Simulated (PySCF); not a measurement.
PySCF job for AlH2, SMILES [AlH2], multiplicity 2, PBE/def2-TZVPD. Coordinates come from a ωB97X-D3(BJ)/def2-TZVPD optimisation. The spin state was assumed, not searched. The isomer is the one that the SMILES or the coordinates give; other isomers of the formula were not compared.

```python
import numpy as np
from pyscf import gto, scf, dft, lo
from pyscf.data import radii
from pyscf.prop.polarizability import uks as pol

mol = gto.M(
    atom='''
    Al    0.00000000    0.00000000    0.10959740
    H     0.00000000    1.37092036   -0.71238312
    H     0.00000000   -1.37092037   -0.71238312
    ''',
    basis='def2-TZVPD',
    charge=0,
    spin=1,
    max_memory=1600,
    verbose=4,
)
mf = dft.UKS(mol, xc='pbe').density_fit(auxbasis='def2-universal-jkfit')
mf.grids.level = 3
mf.conv_tol = 1e-10
mf.max_cycle = 100
mf.kernel()
fine, coarse = mf.grids, dft.Grids(mol).set(level=1).build(with_non0tab=True)
for _ in range(3):  # follow internal instabilities
    mf.grids = coarse
    mo, _, stable, _ = mf.stability(return_status=True, nroots=4)
    mf.grids = fine
    if stable:
        break
    mf.kernel(mf.make_rdm1(mo, mf.mo_occ))
mf.analyze()

# [left out here: the lines that compute and print the populations, bond orders and multipoles]
```

Output:

```
PySCF version 2.14.0

[INPUT] verbose = 4
[INPUT] num. atoms = 3
[INPUT] num. electrons = 15
[INPUT] charge = 0
[INPUT] spin (= nelec alpha-beta = 2S) = 1
[INPUT] symmetry False subgroup None
[INPUT] Mole.unit = angstrom
[INPUT] Symbol           X                Y                Z      unit          X                Y                Z       unit  Magmom
[INPUT]  1 Al     0.000000000000   0.000000000000   0.109597400000 AA    0.000000000000   0.000000000000   0.207109069964 Bohr   0.0
[INPUT]  2 H      0.000000000000   1.370920360000  -0.712383120000 AA    0.000000000000   2.590664018990  -1.346208992563 Bohr   0.0
[INPUT]  3 H      0.000000000000  -1.370920370000  -0.712383120000 AA    0.000000000000  -2.590664037887  -1.346208992563 Bohr   0.0

nuclear repulsion = 8.80041460244481
number of shells = 25
number of NR pGTOs = 91
number of NR cGTOs = 61
basis = def2-TZVPD
ecp = {}


[settings echo left out]
init E= -243.27698006113
  alpha nocc = 8  HOMO = -0.14981638528384  LUMO = -0.0988846965367518
  beta  nocc = 7  HOMO = -0.312222964887795  LUMO = -0.149816385283836

WARN: HOMO -0.14981638528384 >= LUMO -0.149816385283836

cycle= 1 E= -243.406771858698  delta_E= -0.13  |g|= 0.135  |ddm|= 0.902
  alpha nocc = 8  HOMO = -0.175732108795868  LUMO = -0.0865629153214087
  beta  nocc = 7  HOMO = -0.239762597614179  LUMO = -0.120180173734934
  HOMO = -0.175732108796  LUMO = -0.120180173735  gap/eV = 1.51165
cycle= 2 E= -243.410805542987  delta_E= -0.00403  |g|= 0.112  |ddm|= 0.302
  alpha nocc = 8  HOMO = -0.167555887608868  LUMO = -0.0834448789374136
  beta  nocc = 7  HOMO = -0.262127785888266  LUMO = -0.111106509029728
  HOMO = -0.167555887609  LUMO = -0.11110650903  gap/eV = 1.53607
cycle= 3 E= -243.419823086496  delta_E= -0.00902  |g|= 0.00821  |ddm|= 0.149
  alpha nocc = 8  HOMO = -0.170965115059413  LUMO = -0.0852652186395328
  beta  nocc = 7  HOMO = -0.264449323083177  LUMO = -0.112622480337215
  HOMO = -0.170965115059  LUMO = -0.112622480337  gap/eV = 1.58758
cycle= 4 E= -243.419880812637  delta_E= -5.77e-05  |g|= 0.00157  |ddm|= 0.0175
  alpha nocc = 8  HOMO = -0.17044516161195  LUMO = -0.084865931267414
  beta  nocc = 7  HOMO = -0.263514758243849  LUMO = -0.11155675298979
  HOMO = -0.170445161612  LUMO = -0.11155675299  gap/eV = 1.60244
cycle= 5 E= -243.419883192333  delta_E= -2.38e-06  |g|= 0.000226  |ddm|= 0.00469
  alpha nocc = 8  HOMO = -0.170389892539839  LUMO = -0.0848619753334425
  beta  nocc = 7  HOMO = -0.263549829530017  LUMO = -0.111492575223156
  HOMO = -0.17038989254  LUMO = -0.111492575223  gap/eV = 1.60268
cycle= 6 E= -243.419883249061  delta_E= -5.67e-08  |g|= 7.84e-05  |ddm|= 0.000544
  alpha nocc = 8  HOMO = -0.17040406820913  LUMO = -0.0848743847750217
  beta  nocc = 7  HOMO = -0.263538282583132  LUMO = -0.111501892482439
  HOMO = -0.170404068209  LUMO = -0.111501892482  gap/eV = 1.60281
cycle= 7 E= -243.419883256074  delta_E= -7.01e-09  |g|= 9.91e-06  |ddm|= 0.000146
  alpha nocc = 8  HOMO = -0.17040599639912  LUMO = -0.0848775029415076
  beta  nocc = 7  HOMO = -0.263538564689972  LUMO = -0.111505832682065
  HOMO = -0.170405996399  LUMO = -0.111505832682  gap/eV = 1.60276
cycle= 8 E= -243.419883256276  delta_E= -2.02e-10  |g|= 2.1e-06  |ddm|= 3.73e-05
  alpha nocc = 8  HOMO = -0.170405150290145  LUMO = -0.0848765938402334
  beta  nocc = 7  HOMO = -0.263537393909859  LUMO = -0.111505003701479
  HOMO = -0.17040515029  LUMO = -0.111505003701  gap/eV = 1.60275
cycle= 9 E= -243.41988325628  delta_E= -3.47e-12  |g|= 5.26e-07  |ddm|= 5.3e-06
  alpha nocc = 8  HOMO = -0.170405250077449  LUMO = -0.0848767936043515
  beta  nocc = 7  HOMO = -0.263537634680029  LUMO = -0.111505147443509
  HOMO = -0.170405250077  LUMO = -0.111505147444  gap/eV = 1.60275
Extra cycle  E= -243.41988325628  delta_E= 1.42e-13  |g|= 3.65e-07  |ddm|= 1.32e-06
converged SCF energy = -243.41988325628  <S^2> = 0.75135134  2S+1 = 2.0013509
tot grids = 11296
uhf_internal: lowest eigs of H = [0.28639171 0.29402726 0.32493971 0.33929999]
<class 'pyscf.df.df_jk.DFUKS'> wavefunction is stable in the internal stability analysis
**** SCF Summaries ****
Total Energy =                        -243.419883256279775
Nuclear Repulsion Energy =               8.800414602444805
One-electron Energy =                 -355.469983482923340
Two-electron Energy =                  103.249685624198747
Two-electron Coulomb Energy =          122.431689388204873
DFT Exchange-Correlation Energy =      -19.182003764006126
HOMO-LUMO gap [eV] =                     1.602753429389759
**** MO energy ****
                             alpha | beta                alpha | beta
MO #1   energy= -55.3856776450798  | -55.3836712083148  occ= 1 | 1
MO #2   energy= -3.94445319701987  | -3.94148130721065  occ= 1 | 1
MO #3   energy= -2.55216189539336  | -2.54977388224715  occ= 1 | 1
MO #4   energy= -2.54628063766321  | -2.54041401526275  occ= 1 | 1
MO #5   energy= -2.54150900310563  | -2.53951967470154  occ= 1 | 1
[...]
MO #35  energy= 0.685123835020265  | 0.729119143248685  occ= 0 | 0
MO #36  energy= 0.699034680853563  | 0.731039572183421  occ= 0 | 0
MO #37  energy= 0.720898374873457  | 0.738317483133639  occ= 0 | 0
MO #38  energy= 0.731870188583986  | 0.752336430672266  occ= 0 | 0
MO #39  energy= 0.749788608166444  | 0.769273027974908  occ= 0 | 0
MO #40  energy= 0.754353051842089  | 0.780259918388511  occ= 0 | 0
MO #41  energy= 0.787167818502509  | 0.807752606607233  occ= 0 | 0
MO #42  energy= 0.78729066853574   | 0.825863231787917  occ= 0 | 0
MO #43  energy= 0.803666419340436  | 0.827929504784241  occ= 0 | 0
MO #44  energy= 0.803948558283707  | 0.833773359381784  occ= 0 | 0
MO #45  energy= 0.862515711193938  | 0.880191159298048  occ= 0 | 0
MO #46  energy= 0.977816056835279  | 1.00732432223381   occ= 0 | 0
MO #47  energy= 1.63931370065334   | 1.65449274373159   occ= 0 | 0
MO #48  energy= 1.6677660457058    | 1.6821518616813    occ= 0 | 0
MO #49  energy= 1.76640445161037   | 1.7801983585909    occ= 0 | 0
MO #50  energy= 1.83447364257079   | 1.84581134942425   occ= 0 | 0
MO #51  energy= 1.90033967113242   | 1.9216471524912    occ= 0 | 0
MO #52  energy= 1.90758242979789   | 1.93129321486378   occ= 0 | 0
MO #53  energy= 1.99952550098617   | 2.00815304026541   occ= 0 | 0
MO #54  energy= 2.12437341950432   | 2.14351774660449   occ= 0 | 0
MO #55  energy= 2.26536083533204   | 2.27746377579658   occ= 0 | 0
MO #56  energy= 2.68513109037854   | 2.69977455613276   occ= 0 | 0
MO #57  energy= 2.76212326786215   | 2.77665301204079   occ= 0 | 0
MO #58  energy= 6.92684770151378   | 6.93391433377758   occ= 0 | 0
MO #59  energy= 8.96281499201557   | 8.96582348233555   occ= 0 | 0
MO #60  energy= 9.11554485232434   | 9.12556948118567   occ= 0 | 0
MO #61  energy= 9.21073643961959   | 9.2128077208362    occ= 0 | 0

To work with the spin densities directly, `use mulliken_meta_spin()` only printing them here.

 ** Mulliken spin pop alpha/beta on meta-lowdin orthogonal AOs **
 ** Mulliken Spin Density (per AO)  **
spin_pop of  0 Al 1s        0.00000
spin_pop of  0 Al 2s        0.00006
spin_pop of  0 Al 3s        0.24562
spin_pop of  0 Al 4s        0.00248
spin_pop of  0 Al 5s        0.00004
spin_pop of  0 Al 6s       -0.00001
spin_pop of  0 Al 2px      -0.00002
spin_pop of  0 Al 2py      -0.00001
spin_pop of  0 Al 2pz       0.00003
spin_pop of  0 Al 3px       0.00001
spin_pop of  0 Al 3py      -0.00104
spin_pop of  0 Al 3pz       0.62737
spin_pop of  0 Al 4px       0.00000
spin_pop of  0 Al 4py      -0.00009
spin_pop of  0 Al 4pz      -0.00040
spin_pop of  0 Al 5px       0.00000
spin_pop of  0 Al 5py       0.00004
spin_pop of  0 Al 5pz      -0.00009
spin_pop of  0 Al 6px       0.00000
spin_pop of  0 Al 6py      -0.00002
spin_pop of  0 Al 6pz       0.00002
spin_pop of  0 Al 3dxy      0.00000
spin_pop of  0 Al 3dyz     -0.00130
spin_pop of  0 Al 3dz^2     0.00089
spin_pop of  0 Al 3dxz     -0.00000
spin_pop of  0 Al 3dx2-y2    0.00343
spin_pop of  0 Al 4dxy      0.00000
spin_pop of  0 Al 4dyz     -0.00004
spin_pop of  0 Al 4dz^2     0.00001
spin_pop of  0 Al 4dxz      0.00000
spin_pop of  0 Al 4dx2-y2    0.00003
spin_pop of  0 Al 5dxy      0.00000
spin_pop of  0 Al 5dyz     -0.00003
spin_pop of  0 Al 5dz^2    -0.00001
spin_pop of  0 Al 5dxz      0.00000
spin_pop of  0 Al 5dx2-y2    0.00004
spin_pop of  0 Al 4f-3      0.00000
spin_pop of  0 Al 4f-2     -0.00000
spin_pop of  0 Al 4f-1     -0.00015
spin_pop of  0 Al 4f+0      0.00005
spin_pop of  0 Al 4f+1     -0.00000
spin_pop of  0 Al 4f+2      0.00019
spin_pop of  0 Al 4f+3     -0.00000
spin_pop of  1 H 1s        0.06097
spin_pop of  1 H 2s        0.00002
spin_pop of  1 H 3s        0.00033
spin_pop of  1 H 2px       0.00000
spin_pop of  1 H 2py       0.00006
spin_pop of  1 H 2pz      -0.00027
spin_pop of  1 H 3px       0.00000
spin_pop of  1 H 3py       0.00032
spin_pop of  1 H 3pz       0.00001
spin_pop of  2 H 1s        0.06097
spin_pop of  2 H 2s        0.00002
spin_pop of  2 H 3s        0.00033
spin_pop of  2 H 2px       0.00000
spin_pop of  2 H 2py       0.00006
spin_pop of  2 H 2pz      -0.00027
spin_pop of  2 H 3px       0.00000
spin_pop of  2 H 3py       0.00032
spin_pop of  2 H 3pz       0.00001
 ** Mulliken Spin Density (per atom)  **
spin density of  0 Al =      0.87713
spin density of  1 H =      0.06143
spin density of  2 H =      0.06143
 ** Mulliken pop alpha/beta on meta-lowdin orthogonal AOs **
 ** Mulliken pop       alpha | beta **
pop of  0 Al 1s        0.99999 | 0.99999
pop of  0 Al 2s        0.99976 | 0.99971
pop of  0 Al 3s        0.76945 | 0.52383
pop of  0 Al 4s        0.00452 | 0.00204
pop of  0 Al 5s        0.00011 | 0.00007
pop of  0 Al 6s        0.00001 | 0.00002
pop of  0 Al 2px       0.99981 | 0.99983
pop of  0 Al 2py       0.99987 | 0.99988
pop of  0 Al 2pz       0.99988 | 0.99985
pop of  0 Al 3px       0.00009 | 0.00008
pop of  0 Al 3py       0.37213 | 0.37317
pop of  0 Al 3pz       0.65897 | 0.03160
pop of  0 Al 4px       0.00005 | 0.00004
pop of  0 Al 4py       0.00473 | 0.00482
pop of  0 Al 4pz       0.00059 | 0.00100
pop of  0 Al 5px       0.00001 | 0.00001
pop of  0 Al 5py       0.00034 | 0.00030
pop of  0 Al 5pz       0.00007 | 0.00016
pop of  0 Al 6px       0.00004 | 0.00003
pop of  0 Al 6py       0.00010 | 0.00012
pop of  0 Al 6pz       0.00005 | 0.00003
pop of  0 Al 3dxy      0.00000 | 0.00000
pop of  0 Al 3dyz      0.00279 | 0.00409
pop of  0 Al 3dz^2     0.00123 | 0.00034
pop of  0 Al 3dxz      0.00000 | 0.00000
pop of  0 Al 3dx2-y2    0.00455 | 0.00112
pop of  0 Al 4dxy      0.00000 | -0.00000
pop of  0 Al 4dyz      0.00023 | 0.00027
pop of  0 Al 4dz^2     0.00001 | 0.00000
pop of  0 Al 4dxz      0.00000 | 0.00000
pop of  0 Al 4dx2-y2    0.00009 | 0.00006
pop of  0 Al 5dxy     -0.00000 | -0.00000
pop of  0 Al 5dyz      0.00019 | 0.00021
pop of  0 Al 5dz^2     0.00001 | 0.00002
pop of  0 Al 5dxz      0.00000 | 0.00000
pop of  0 Al 5dx2-y2    0.00025 | 0.00020
pop of  0 Al 4f-3      0.00001 | 0.00001
pop of  0 Al 4f-2      0.00000 | 0.00000
pop of  0 Al 4f-1      0.00000 | 0.00015
pop of  0 Al 4f+0      0.00010 | 0.00005
pop of  0 Al 4f+1      0.00000 | 0.00000
pop of  0 Al 4f+2      0.00025 | 0.00006
pop of  0 Al 4f+3      0.00000 | 0.00000
pop of  1 H 1s        0.58684 | 0.52587
pop of  1 H 2s        0.00058 | 0.00057
pop of  1 H 3s        0.00062 | 0.00029
pop of  1 H 2px       0.00000 | 0.00000
pop of  1 H 2py       0.00096 | 0.00090
pop of  1 H 2pz       0.00018 | 0.00045
pop of  1 H 3px       0.00000 | 0.00000
pop of  1 H 3py       0.00043 | 0.00012
pop of  1 H 3pz       0.00023 | 0.00022
pop of  2 H 1s        0.58684 | 0.52587
pop of  2 H 2s        0.00058 | 0.00057
pop of  2 H 3s        0.00062 | 0.00029
pop of  2 H 2px       0.00000 | 0.00000
pop of  2 H 2py       0.00096 | 0.00090
pop of  2 H 2pz       0.00018 | 0.00045
pop of  2 H 3px       0.00000 | 0.00000
pop of  2 H 3py       0.00043 | 0.00012
pop of  2 H 3pz       0.00023 | 0.00022
In total             8.00000 | 7.00000
 [note: PySCF takes these on meta-Lowdin orbitals]
 ** Mulliken atomic charges   ( Nelec_alpha | Nelec_beta ) **
charge of  0Al =      0.23654  (     6.82030      5.94316 )
charge of  1H =     -0.11827  (     0.58985      0.52842 )
charge of  2H =     -0.11827  (     0.58985      0.52842 )
Dipole moment(X, Y, Z, Debye): -0.00000,  0.00000,  0.39990
Mulliken charges [ 0.1431 -0.0715 -0.0715] spin [0.8053 0.0974 0.0974]
lowdin charges [ 0.4905 -0.2453 -0.2453] spin [0.7561 0.122  0.122 ]
meta_lowdin charges [ 0.2365 -0.1183 -0.1183] spin [0.8771 0.0614 0.0614]
bond order Al1-H2: Mayer 0.931, Wiberg (Lowdin) 1.160
bond order Al1-H3: Mayer 0.931, Wiberg (Lowdin) 1.160
bond order H2-H3: Mayer 0.037, Wiberg (Lowdin) 0.175
dipole / D [-0.      0.      0.3999] traceless quadrupole (Buckingham) / D A [[ 5.3199 -0.     -0.    ]
 [-0.     -3.3013 -0.    ]
 [-0.     -0.     -2.0186]]
ESP charges [ 0.2272 -0.1136 -0.1136]
Isotropic polarizability 44.4869073791
Polarizability anisotropy 2.87373175132
```

The run converged.
